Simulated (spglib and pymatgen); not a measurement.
# ErAl$_{3}$Ni$_{2}$ in P6/mmm

Space group P6/mmm (No. 191); a = b = 8.9120 Å, c = 4.0310 Å, α = β = 90.00°, γ = 120.00°

| atom | site | symmetry | x | y | z |
|---|---|---|---|---|---|
| Er | 2c | -6m2 | 0.3333 | 0.6667 | 0.0000 |
| Er | 1b | 6/mmm | 0.0000 | 0.0000 | 0.5000 |
| Al | 3g | mmm | 0.5000 | 0.5000 | 0.5000 |
| Al | 6j | m2m | 0.0000 | 0.2973 | 0.0000 |
| Ni | 6m | mm2 | 0.1810 | 0.3619 | 0.5000 |

Task: Do the factor-group analysis of the Γ-point phonons.

Result: Point group 6/mmm, 18 atoms in the primitive cell, 54 modes. Γ = 2A1g + 2A2g + 2B1g + B2g + 2E1g + 5E2g + 5A2u + 3B1u + 3B2u + 8E1u + 3E2u. Acoustic: A2u + E1u. IR active: 4A2u + 7E1u. Raman active: 2A1g + 2E1g + 5E2g. Silent: 2A2g + 2B1g + B2g + 3B1u + 3B2u + 3E2u. (Labels as in phonopy's character tables, standard setting.)

Structure: Materials Project mp-13490, relaxed with DFT. Worked out with spglib and pymatgen to 0.01 Å.
